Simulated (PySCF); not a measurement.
Gas-phase reaction: 4 CH3CF3 + 2 CH2CF2 ⇌ 4 CH2FCF3 + C4H8 (isobutene)

Energies from PySCF, thermal terms from the rigid-rotor harmonic-oscillator model, ideal gas at 1 bar. † marks an energy on the PBE0/def2-TZVP geometry and frequencies; other levels use their own. CCSD(T) freezes the core. 6-31G* has spherical d functions here. All species are closed-shell singlets. CCSD(T) isn't extrapolated to the basis-set limit. The harmonic model lacks anharmonicity and excited electronic states, which grow with temperature; levels with a mode under 35 cm⁻¹ are left out. Internal rotation in CH3CF3, CH2FCF3, C4H8 (isobutene) is treated as a harmonic vibration of one conformer, which makes the entropy rough.

ΔH° and ΔS° at 298 K: BLYP/def2-TZVP† 104 kJ, -120 J/K; CCSD(T)/def2-SVP† 67 kJ, -120 J/K; HF/6-31G* 68 kJ, -121 J/K.

**Question.** With the heat capacities included, give log10 K (1 bar) at 500, 600, 1200, 1600, 2000 K from BLYP/def2-TZVP†, CCSD(T)/def2-SVP†, HF/6-31G*.

**Answer.** 
```
T (K)  BLYP/def2-TZVP†  CCSD(T)/def2-SVP†  HF/6-31G*
-----  ---------------  -----------------  ---------
500              -17.1              -13.3      -13.4
600              -15.3              -12.1      -12.2
1200             -10.8               -9.2       -9.3
1600              -9.6               -8.4       -8.4
2000              -8.8               -7.8       -7.9
```
